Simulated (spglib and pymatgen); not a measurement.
Ce10Ga5Cl4 structure problem

Space group I4/mcm (No. 140); a = b = 7.784 Å, c = 31.275 Å, α = β = γ = 90.00°

| atom | site | symmetry | x | y | z |
|---|---|---|---|---|---|
| Ce | 8f | 4.. | 0.0000 | 0.0000 | 0.1534 |
| Ce | 16l | ..m | 0.3288 | 0.1712 | 0.2032 |
| Ce | 16l | ..m | 0.3286 | 0.1714 | 0.0687 |
| Ga | 4a | 422 | 0.0000 | 0.0000 | 0.2500 |
| Ga | 16l | ..m | 0.1230 | 0.3770 | 0.1338 |
| Cl | 8h | m.2m | 0.1400 | 0.3600 | 0.0000 |
| Cl | 8f | 4.. | 0.0000 | 0.0000 | 0.0569 |

Question: Compute the powder pattern for Cu Kα1 radiation (λ = 1.54056 Å).

Answer: Simulated powder pattern, Cu Kα1, λ = 1.54056 Å (kinematic, ideal powder, no thermal factors, no anomalous dispersion; the 30 strongest lines at most, above 1 %, up to 2θ = 90°):

```csv
2θ (°),I/Imax (%),hkl
5.65,17,(002)
11.31,6.4,(004)
22.73,8.5,(008)
25.55,4.2,(204)
25.73,15,(211)
28.60,6.9,(206)
29.34,6.5,(215)
32.43,15,(208)
32.51,14,(220)
32.58,100,(217)
32.91,9.0,(1 1 10)
36.47,46,(310)
36.84,13,(2 0 10)
40.34,10,(0 0 14)
48.25,8.9,(411)
49.65,5.6,(330)
51.02,7.7,(2 1 15)
52.54,5.5,(420)
52.58,18,(417)
55.26,6.6,(338)
55.50,8.9,(3 1 14)
58.26,4.6,(3 3 10)
65.82,4.8,(3 3 14)
66.79,8.9,(4 1 15)
68.13,9.6,(527)
70.48,4.5,(530)
72.85,5.4,(600)
74.91,5.2,(2 1 23)
75.14,3.9,(538)
82.10,4.0,(547)
```

Structure: Materials Project mp-30276, relaxed with DFT. By spglib and pymatgen, symprec 0.01 Å.
